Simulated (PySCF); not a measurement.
Gas-phase reaction: 2 Si2O(OH)6 + Si2O2 + 2 O = 6 SiO(OH)2

Energies from PySCF (xtb for GFN2), thermal terms from the rigid-rotor harmonic-oscillator model, ideal gas at 1 bar. † marks an energy on the PBE0/def2-TZVP geometry and frequencies; other levels use their own. MP2 freezes the core. 6-31G* has spherical d functions here. Open shells (unrestricted): O (multiplicity 3, electronic degeneracy 9); the rest are closed-shell singlets. GFN2 has no spin-polarisation term. Spin-orbit splitting is ignored; it lowers the true energy and changes the entropy of O. B3LYP is the form with VWN-RPA correlation. No R ln 2 is added for the mirror-image form of Si2O(OH)6. Si2O(OH)6, Si2O2, SiO(OH)2: computed as isolated molecules; such fragments, hydroxides, amides, oligomers or adducts are transient or little studied in the gas. MP2 isn't extrapolated to the basis-set limit; its ΔH°(298 K) is 60.3 kJ in def2-SVP and -82.5 kJ in def2-TZVPP. The harmonic model lacks anharmonicity and excited electronic states, which grow with temperature; levels with a mode under 35 cm⁻¹ are left out. Internal rotation in Si2O(OH)6, SiO(OH)2 is treated as a harmonic vibration of one conformer, which makes the entropy rough.

```
level               ΔE electronic, kJ  ΔH°(298 K), kJ  ΔS°(298 K), J/K  ΔG°(1000 K), kJ
------------------  -----------------  --------------  ---------------  ---------------
B3LYP/6-31G*                       67              62              278             -194
B3LYP/def2-TZVP†                  -61             -63              253             -291
GFN2-xTB                        -1535           -1529              232            -1732
HF/6-31G*                         638             640              248              418
HF/def2-TZVP†                     531             529              253              301
MP2/def2-TZVPP†                   -80             -82              253             -310
PBE0/def2-TZVP                     11               8              253             -219
r2SCAN/def2-TZVP†                 -41             -44              253             -271
ωB97M-V/def2-TZVP†                 44              41              253             -186
ωB97X-V/def2-TZVP†                 38              36              253             -192
```
ΔH° is lowest at GFN2-xTB and highest at HF/6-31G*. No reference value is set beside these.
